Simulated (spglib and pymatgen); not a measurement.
Simulated powder pattern, Cu Kα1, λ = 1.54056 Å (kinematic, ideal powder, no thermal factors, no anomalous dispersion; the 14 strongest lines at most, above 1 %, up to 2θ = 90°):

```csv
2θ (°),I/Imax (%)
12.01,100
14.83,56
16.48,96
20.15,35
22.38,17
24.39,22
24.63,37
27.31,37
29.91,31
30.28,22
30.43,27
31.37,18
32.08,17
43.69,23
```

Q: Pick the candidate that matches the pattern.
A) Mn3Fe, Pmmm (No. 47), a = 2.6930 Å, b = 3.7650 Å, c = 5.2774 Å, α = β = γ = 90.00°
B) CuCl, P6₃mc (No. 186), a = b = 3.7811 Å, c = 6.2172 Å, α = β = 90.00°, γ = 120.00°
C) FeCl3, P1 (No. 1), a = 3.7550 Å, b = 7.5916 Å, c = 8.8773 Å, α = 95.03°, β = 94.09°, γ = 102.74°
D) CrFe4, Fmmm (No. 69), a = 2.8508 Å, b = 3.9943 Å, c = 20.1113 Å, α = β = γ = 90.00°

A: C, FeCl3, P1 (No. 1), a = 3.7550 Å, b = 7.5916 Å, c = 8.8773 Å, α = 95.03°, β = 94.09°, γ = 102.74°

Other candidates: CrFe4, DFT-relaxed, Materials Project mp-1226230; Mn3Fe, DFT-relaxed, Materials Project mp-999545; CuCl, DFT-relaxed, Materials Project mp-1184046.

Structure: Materials Project mp-676241, relaxed with DFT. Worked out with spglib and pymatgen to 0.01 Å.
